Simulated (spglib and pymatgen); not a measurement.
**Nb$_{4}$Si$_{7}$Ni$_{4}$ structure problem**

A powder of Nb₄Si₇Ni₄ is tetragonal.

Simulated powder pattern, Mo Kα, λ = 0.71073 Å (kinematic, ideal powder, no thermal factors, no anomalous dispersion; the 18 strongest lines at most, above 1 %, up to 2θ = 45°):

```csv
2θ (°),I/Imax (%)
12.63,9.4
12.90,13
14.19,16
15.60,14
16.90,9.3
18.10,100
18.29,25
19.23,62
19.41,29
21.32,11
21.81,11
26.66,8.8
28.23,13
29.11,8.9
29.49,24
29.73,27
32.87,9.0
35.22,10
```

Q: Index the lines and give the lattice centring and cell parameters.

A: Centring I, a = 12.6494 Å, b = 12.6494 Å, c = 5.0234 Å, α = 90.00°, β = 90.00°, γ = 90.00°. Lines: 12.63° (301), 12.90° (400), 14.19° (321), 15.60° (411), 16.90° (112), 18.10° (431)+(501), 18.29° (440), 19.23° (312), 19.41° (600), 21.32° (332)+(611), 21.81° (422), 26.66° (651), 28.23° (712)+(552), 29.11° (840), 29.49° (433)+(503), 29.73° (732), 32.87° (004), 35.22° (10 4 0). The structure behind the pattern has space group I4/mmm (No. 139); the lines alone need not fix it.

The structure is the DFT-relaxed one (GGA, GGA+U or r2SCAN) of Materials Project entry mp-1193423. By spglib and pymatgen, symprec 0.01 Å.
